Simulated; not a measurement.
Species: H2SiOCl, charge 0, doublet. H2SiOCl (SMILES [O][SiH2]Cl, doublet).
B3LYP-D3(BJ)/def2-TZVP minimum from the program:
```
Si
O 1 1.6467
H 1 1.4789 2 105.53
H 1 1.4789 3 113.88 2 115.28
Cl 1 2.0531 3 108.31 4 120.55
```
Charge 0, spin multiplicity 2.

Atomisation energy term by term, kcal/mol (programs: the program). UHF or UKS for unpaired electrons; spin-orbit terms are left out. Cores are frozen in correlated methods. Rows without X2C or -DK are non-relativistic. CBS(X,Y): correlation extrapolated as X^-3, Hartree-Fock from the larger set. A bracket is a step between two methods taken in the basis named. '+ core + X2C': CCSD(T) terms for core correlation (cc-pwCVTZ, 1s frozen past Ne) and scalar relativity (cc-pVTZ-DK). Where a partner has so few electrons that a lower coupled-cluster level is exact, that level stands in.

```json
[
 {"term": "Hartree-Fock", "basis": "cc-pV(Q+d)Z", "kcal/mol": "262.90"},
 {"term": "CCSD correlation", "basis": "CBS(cc-pV(T+d)Z,cc-pV(Q+d)Z)", "kcal/mol": "87.58"},
 {"term": "(T)", "basis": "CBS(cc-pV(T+d)Z,cc-pV(Q+d)Z)", "kcal/mol": "5.99"},
 {"term": "CCSDT(Q) - CCSD(T)", "basis": "cc-pV(D+d)Z", "kcal/mol": "0.55"},
 {"term": "core correlation", "basis": "cc-pwCVTZ", "kcal/mol": "0.13"},
 {"term": "scalar relativity", "basis": "X2C, cc-pVTZ-DK", "kcal/mol": "-1.07"},
 {"term": "sum: De", "basis": "", "kcal/mol": "356.1"}
]
```
